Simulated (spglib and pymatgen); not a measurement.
Space group Pa-3 (No. 205); a = b = c = 6.439 Å, α = β = γ = 90.00°

```json
[
 {"atom": "Te", "site": "8c", "symmetry": ".3.", "x": "0.3729", "y": "0.3729", "z": "0.3729"},
 {"atom": "Os", "site": "4a", "symmetry": ".-3.", "x": "0.0000", "y": "0.0000", "z": "0.0000"}
]
```

Expand the sites to the full conventional cell.

12 atoms, in fractional coordinates:

| atom | x | y | z |
|---|---|---|---|
| Te | 0.1271 | 0.6271 | 0.8729 |
| Te | 0.1271 | 0.8729 | 0.3729 |
| Te | 0.3729 | 0.1271 | 0.8729 |
| Te | 0.3729 | 0.3729 | 0.3729 |
| Te | 0.6271 | 0.6271 | 0.6271 |
| Te | 0.6271 | 0.8729 | 0.1271 |
| Te | 0.8729 | 0.1271 | 0.6271 |
| Te | 0.8729 | 0.3729 | 0.1271 |
| Os | 0.0000 | 0.0000 | 0.0000 |
| Os | 0.0000 | 0.5000 | 0.5000 |
| Os | 0.5000 | 0.0000 | 0.5000 |
| Os | 0.5000 | 0.5000 | 0.0000 |

Coordinates from mp-2142 of the Materials Project (computed, not measured). By spglib and pymatgen, symprec 0.01 Å.
